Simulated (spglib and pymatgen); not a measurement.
# Ho2Cr2C3: a form to analyse

Space group C2/m (No. 12); a = 10.4051 Å, b = 3.3626 Å, c = 5.4947 Å, α = 90.00°, β = 105.72°, γ = 90.00°

| atom | site | symmetry | x | y | z |
|---|---|---|---|---|---|
| Ho | 4i | m | 0.3943 | 0.0000 | 0.1840 |
| Cr | 4i | m | 0.1560 | 0.0000 | 0.3865 |
| C | 4i | m | 0.2142 | 0.5000 | 0.2698 |
| C | 2c | 2/m | 0.5000 | 0.5000 | 0.5000 |

Q: List the spots of the zero-order Laue zone for the beam along [010].

A: one of each Friedel pair, out to 0.62 1/Å (kinematic intensities, thin crystal, no double diffraction; above 0.5 % of the strongest):

```tsv
hkl	g (1/Å)	d (Å)	I (%)
001	0.189	5.289	2.0
2 0 -1	0.235	4.258	17
201	0.310	3.226	46
2 0 -2	0.377	2.654	100
002	0.378	2.645	41
4 0 -1	0.393	2.546	84
400	0.399	2.504	77
4 0 -2	0.470	2.129	19
202	0.473	2.114	99
401	0.486	2.058	21
2 0 -3	0.548	1.825	0.7
003	0.567	1.763	21
4 0 -3	0.599	1.670	13
600	0.599	1.669	0.8
6 0 -2	0.616	1.624	67
402	0.620	1.613	8.4
```

Structure: Materials Project mp-8499, relaxed with DFT. Worked out with spglib and pymatgen to 0.01 Å.
